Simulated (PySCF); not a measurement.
Gas-phase reaction: GeBr2 + GeF4 ⇌ 2 GeF2 + Br2

Energies from PySCF, thermal terms from the rigid-rotor harmonic-oscillator model, ideal gas at 1 bar. † marks an energy on the PBE0/def2-TZVP geometry and frequencies; other levels use their own. CCSD(T) freezes the core. All species are closed-shell singlets. Br, Ge: all electrons, no relativistic terms. CCSD(T) isn't extrapolated to the basis-set limit; its ΔH°(298 K) is 274.7 kJ in def2-SVP and 276.7 kJ in def2-TZVPP. The harmonic model lacks anharmonicity and excited electronic states, which grow with temperature; levels with a mode under 35 cm⁻¹ are left out. Soft modes under 120 cm⁻¹ make the harmonic entropy rough for GeBr2.

ΔH° and ΔS° at 298 K: CCSD(T)/def2-SVP† 275 kJ, 165 J/K; CCSD(T)/def2-TZVPP† 277 kJ, 165 J/K; PBE/def2-SVP 234 kJ, 164 J/K; PBE0/def2-SVP† 265 kJ, 165 J/K.

### Question
With the heat capacities included, give log10 K (1 bar) at 600, 1000, 1200, 1800, 2000 K from CCSD(T)/def2-SVP†, CCSD(T)/def2-TZVPP†, PBE/def2-SVP, PBE0/def2-SVP†.

### Answer
```json
[
 {"T (K)": "600", "CCSD(T)/def2-SVP†": "-15.4", "CCSD(T)/def2-TZVPP†": "-15.5", "PBE/def2-SVP": "-11.9", "PBE0/def2-SVP†": "-14.5"},
 {"T (K)": "1000", "CCSD(T)/def2-SVP†": "-5.9", "CCSD(T)/def2-TZVPP†": "-6.0", "PBE/def2-SVP": "-3.9", "PBE0/def2-SVP†": "-5.4"},
 {"T (K)": "1200", "CCSD(T)/def2-SVP†": "-3.6", "CCSD(T)/def2-TZVPP†": "-3.7", "PBE/def2-SVP": "-1.9", "PBE0/def2-SVP†": "-3.2"},
 {"T (K)": "1800", "CCSD(T)/def2-SVP†": "0.2", "CCSD(T)/def2-TZVPP†": "0.1", "PBE/def2-SVP": "1.3", "PBE0/def2-SVP†": "0.5"},
 {"T (K)": "2000", "CCSD(T)/def2-SVP†": "0.9", "CCSD(T)/def2-TZVPP†": "0.9", "PBE/def2-SVP": "1.9", "PBE0/def2-SVP†": "1.2"}
]
```
